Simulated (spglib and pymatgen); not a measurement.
**Rb$_{2}$NaCeBr$_{6}$: one structure**

The cell below is in an arbitrary setting: basis, origin, orientation and order of atoms are not standard.

```xyz
10
Lattice="-0.2883 13.9053 -2.9407 -3.1323 3.3389 -6.8120 -6.6456 -3.3016 -3.5069" Properties=species:S:1:pos:R:3 pbc="T T T"
Br    -9.2796     4.5246   -10.3149
Br    -4.5405    11.4697    -6.6252
Br    -7.8734     9.8139    -8.3840
Br    -7.7182     2.8602    -6.9192
Br    -5.9669     6.1704    -8.5668
Br    -9.4348    11.4782   -11.7797
Ce    -3.5434     0.1979    -2.7196
Na    -5.2537     8.8200    -7.5960
Rb    -6.1088    13.1311   -10.0342
Rb    -4.3986     4.5090    -5.1578
```

**Question.** Find the space group, the conventional cell and the occupied Wyckoff positions.

**Answer.** Cubic, point group m-3m, Pearson symbol cF40; the primitive cell holds 10 atoms. Sites, in one of the equivalent choices of origin:

Space group Fm-3m (No. 225); a = 11.607 Å, b = 11.607 Å, c = 11.607 Å, α = 90.00°, β = 90.00°, γ = 90.00°

```
atom  site  symmetry       x       y       z
----  ----  --------  ------  ------  ------
Rb      8c      -43m  0.2500  0.2500  0.2500
Na      4b      m-3m  0.5000  0.5000  0.5000
Ce      4a      m-3m  0.0000  0.0000  0.0000
Br     24e      4m.m  0.0000  0.0000  0.2492
```

Structure: Materials Project mp-1110742, relaxed with DFT. (spglib and pymatgen; tolerance 0.01 Å.)
